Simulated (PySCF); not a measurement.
Gas-phase reaction: 2 TiCl4.NH3 + 2 N → 2 TiCl3NH2 + N2H2 + 2 Cl

Method: PySCF energies plus ideal-gas RRHO corrections (1 bar). † marks an energy on the PBE0/def2-TZVP geometry and frequencies; other levels use their own. MP2 and CCSD(T) freeze the core. 6-31G* has spherical d functions here. Open shells (unrestricted): N (multiplicity 4), Cl (multiplicity 2, electronic degeneracy 6); the rest are closed-shell singlets. Spin-orbit splitting is ignored; it lowers the true energy and changes the entropy of Cl. B3LYP is the form with VWN-RPA correlation. Adducts (TiCl4.NH3) have no counterpoise correction, and HF, PBE, BLYP, B3LYP and PBE0 lack dispersion. TiCl4.NH3, TiCl3NH2: computed as isolated molecules; such fragments, hydroxides, amides, oligomers or adducts are transient or little studied in the gas. MP2 isn't extrapolated to the basis-set limit; its ΔH°(298 K) is 7.2 kJ in def2-SVP and -25.3 kJ in def2-TZVPP. CCSD(T) isn't extrapolated to the basis-set limit. The harmonic model lacks anharmonicity and excited electronic states, which grow with temperature; levels with a mode under 35 cm⁻¹ are left out. Soft modes under 120 cm⁻¹ make the harmonic entropy rough for TiCl4.NH3, TiCl3NH2. Warning, large T1 diagnostic: TiCl3NH2, TiCl4.NH3 (CCSD(T)/def2-SVP†).

```json
[
 {"level": "B3LYP/6-31G*", "ΔE electronic, kJ": "-99", "ΔH°(298 K), kJ": "-110", "ΔS°(298 K), J/K": "207", "ΔG°(2000 K), kJ": "-493"},
 {"level": "B3LYP/def2-TZVP†", "ΔE electronic, kJ": "-134", "ΔH°(298 K), kJ": "-142", "ΔS°(298 K), J/K": "206", "ΔG°(2000 K), kJ": "-522"},
 {"level": "CCSD(T)/def2-SVP†", "ΔE electronic, kJ": "12", "ΔH°(298 K), kJ": "3", "ΔS°(298 K), J/K": "206", "ΔG°(2000 K), kJ": "-376"},
 {"level": "M06-2X/def2-TZVP†", "ΔE electronic, kJ": "-49", "ΔH°(298 K), kJ": "-58", "ΔS°(298 K), J/K": "206", "ΔG°(2000 K), kJ": "-437"},
 {"level": "MP2/def2-SVP†", "ΔE electronic, kJ": "16", "ΔH°(298 K), kJ": "7", "ΔS°(298 K), J/K": "206", "ΔG°(2000 K), kJ": "-372"},
 {"level": "MP2/def2-TZVPP†", "ΔE electronic, kJ": "-17", "ΔH°(298 K), kJ": "-25", "ΔS°(298 K), J/K": "206", "ΔG°(2000 K), kJ": "-405"},
 {"level": "PBE0/def2-SVP†", "ΔE electronic, kJ": "-67", "ΔH°(298 K), kJ": "-76", "ΔS°(298 K), J/K": "206", "ΔG°(2000 K), kJ": "-455"},
 {"level": "ωB97M-V/def2-TZVP†", "ΔE electronic, kJ": "-71", "ΔH°(298 K), kJ": "-79", "ΔS°(298 K), J/K": "206", "ΔG°(2000 K), kJ": "-459"}
]
```
ΔH° is lowest at B3LYP/def2-TZVP† and highest at MP2/def2-SVP†. No reference value is set beside these.
